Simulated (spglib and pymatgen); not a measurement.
Total pair distribution g(r) of the ideal crystal, all pairs weighted alike, broadened by a Gaussian of σ = 0.08 Å:

```
r (Å) | g(r)
      0.6 |  0.00
      0.7 |  0.01
      0.8 | ### 0.24
      0.9 | ############## 1.11
      1.0 | ############## 1.08
      1.1 | ### 0.22
      1.2 |  0.01
      1.3 |  0.00
      1.4 |  0.02
      1.5 | #### 0.29
      1.6 | ############### 1.14
      1.7 | ######################## 1.84
      1.8 | ################## 1.38
      1.9 | #### 0.30
      2.0 |  0.03
      2.1 | ## 0.16
      2.2 | ####### 0.55
      2.3 | ############ 0.89
      2.4 | ############ 0.90
      2.5 | ############ 0.92
      2.6 | ############ 0.88
      2.7 | ############ 0.96
      2.8 | ############### 1.18
      2.9 | ################## 1.37
      3.0 | ############# 0.99
      3.1 | ############ 0.92
      3.2 | ######### 0.70
      3.3 | ########### 0.83
      3.4 | ##################### 1.64
      3.5 | ############################## 2.30
      3.6 | ############################ 2.11
      3.7 | ########################## 2.00
      3.8 | ################ 1.24
      3.9 | ###### 0.43
      4.0 | ### 0.23
      4.1 | ### 0.24
      4.2 | ### 0.23
      4.3 | ####### 0.52
      4.4 | ######### 0.73
      4.5 | ######### 0.70
      4.6 | ########### 0.85
      4.7 | ############### 1.12
      4.8 | ###################### 1.70
      4.9 | ##################### 1.57
      5.0 | ############## 1.07
      5.1 | ############### 1.17
      5.2 | ############# 0.97
      5.3 | ########### 0.86
      5.4 | ############## 1.11
      5.5 | ############ 0.93
      5.6 | ############ 0.94
      5.7 | ########### 0.88
      5.8 | ######### 0.66
      5.9 | ############ 0.91
      6.0 | ############### 1.11
```

Q: To which candidate does the pair distribution belong?
(A) CaZnSiH2O5, Cc (No. 9), a = 5.1659 Å, b = 16.1007 Å, c = 5.4740 Å, α = γ = 90.00°, β = 103.28°
(B) Ca2Al2SiH2O8, I-42m (No. 121), a = b = 8.8407 Å, c = 8.7743 Å, α = β = γ = 90.00°
(C) LiAlSi2H2O7, P1 (No. 1), a = 5.0634 Å, b = 7.6442 Å, c = 8.5118 Å, α = 68.55°, β = 87.73°, γ = 87.08°
(D) CaScSi3HO9, P-1 (No. 2), a = 6.8666 Å, b = 7.1405 Å, c = 7.5864 Å, α = 104.42°, β = 93.61°, γ = 91.84°

A: B, Ca2Al2SiH2O8, I-42m (No. 121), a = b = 8.8407 Å, c = 8.7743 Å, α = β = γ = 90.00°

Other candidates: CaScSi3HO9, DFT-relaxed, Materials Project mp-707027; CaZnSiH2O5, DFT-relaxed, Materials Project mp-696853; LiAlSi2H2O7, DFT-relaxed, Materials Project mp-698018.

Coordinates from mp-1227593 of the Materials Project (computed, not measured). (spglib and pymatgen; tolerance 0.01 Å.)
